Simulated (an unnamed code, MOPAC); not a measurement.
Breaking a bond: NaH, singlet.

RKS-PBE = restricted PBE/cc-pVQZ in the unnamed code; FCI = full CI/cc-pVQZ, frozen core run with the unnamed code; AM1, restricted, heats of formation (MOPAC); UMP2 = MP2 on UHF/cc-pVQZ, frozen core (unnamed code).

Energies are in kcal/mol, each relative to the lowest point of its own curve near equilibrium.

| R / Å | RKS-PBE | FCI | AM1 | UMP2 |
|---|---|---|---|---|
| 1.42 | 21.4 | 24.6 | 40.0 | 24.6 |
| 1.51 | 12.5 | 14.8 | 23.5 | 14.6 |
| 1.63 | 5.0 | 6.4 | 9.6 | 6.2 |
| 1.69 | 2.8 | 3.7 | 5.3 | 3.6 |
| 1.77 | 0.9 | 1.5 | 1.7 | 1.3 |
| 1.80 | 0.5 | 0.9 | 0.9 | 0.8 |
| 1.89 | 0.0 | 0.0 | 0.0 | 0.0 |
| 1.95 | 0.2 | 0.0 | 0.4 | 0.0 |
| 2.02 | 0.7 | 0.4 | 1.7 | 0.5 |
| 2.05 | 1.1 | 0.7 | 2.4 | 0.8 |
| 2.23 | 4.2 | 3.6 | 8.9 | 4.0 |
| 2.37 | 7.4 | 6.6 | 15.4 | 9.5 |
| 2.56 | 12.2 | 11.4 | 24.8 | 18.8 |
| 2.86 | 19.8 | 19.2 | 39.4 | 28.0 |
| 3.12 | 26.1 | 25.4 | 50.7 | 32.5 |
| 3.45 | 33.0 | 32.2 | 62.9 | 35.7 |
| 3.78 | 38.7 | 37.2 | 72.7 | 37.3 |
| 4.21 | 44.6 | 41.3 | 82.8 | 38.4 |
| 4.64 | 49.0 | 43.2 | 90.4 | 38.8 |
| 5.18 | 52.9 | 44.2 | 97.5 | 39.0 |
| 5.63 | 55.1 | 44.5 | 101.9 | 39.1 |
| 6.67 | 58.2 | 44.6 | 108.8 | 39.1 |
| 7.55 | 59.5 | 44.7 | 112.5 | 39.2 |

At the longest distance, 7.55 Å, AM1 lies highest above its minimum (112.5 kcal/mol) and UMP2 lowest (39.2 kcal/mol).

The restricted form behind RKS-PBE, AM1 keeps the bonding electrons paired and can't separate into open-shell fragments. The unrestricted determinant behind UMP2 is spin-contaminated at 2.37 to 7.55 Å (<S²> up to 1.0, against 0.00 for a pure singlet).
